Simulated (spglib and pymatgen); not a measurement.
## Nd(SiPt)2 in I4/mmm

Space group I4/mmm (No. 139); a = 4.2515 Å, b = 4.2515 Å, c = 9.9866 Å, α = 90.00°, β = 90.00°, γ = 90.00°

```json
[
 {"atom": "Nd", "site": "2a", "symmetry": "4/mmm", "x": "0.0000", "y": "0.0000", "z": "0.0000"},
 {"atom": "Si", "site": "4e", "symmetry": "4mm", "x": "0.0000", "y": "0.0000", "z": "0.3799"},
 {"atom": "Pt", "site": "4d", "symmetry": "-4m2", "x": "0.0000", "y": "0.5000", "z": "0.2500"}
]
```

Task: List all atoms of the conventional cell.

Result: 10 atoms, in fractional coordinates:

```tsv
atom	x	y	z
Nd	0.0000	0.0000	0.0000
Nd	0.5000	0.5000	0.5000
Si	0.0000	0.0000	0.3799
Si	0.0000	0.0000	0.6201
Si	0.5000	0.5000	0.1201
Si	0.5000	0.5000	0.8799
Pt	0.0000	0.5000	0.2500
Pt	0.0000	0.5000	0.7500
Pt	0.5000	0.0000	0.2500
Pt	0.5000	0.0000	0.7500
```

Coordinates from mp-20950 of the Materials Project (computed, not measured). (spglib and pymatgen; tolerance 0.01 Å.)
